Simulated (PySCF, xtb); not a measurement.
C3H7BO2, SMILES COB1CCO1.

GFN2-xTB in xtb 6.7.1 at its own geometry gives an orbital gap of 6.66 eV and a dipole moment of 2.81 D.

Geometry: B3LYP-D3(BJ)/def2-SVP. This is a generated structure with no PubChem entry under its InChIKey; it may be hypothetical. One conformer was computed; it need not be the lowest.

Problem. What does M06-2X/def2-TZVP in PySCF give? (The exact figures need the calculation; the answer reports its results.)

Solution. gap 11.11 eV (levels -9.70 and 1.42 eV), dipole 2.80 D.
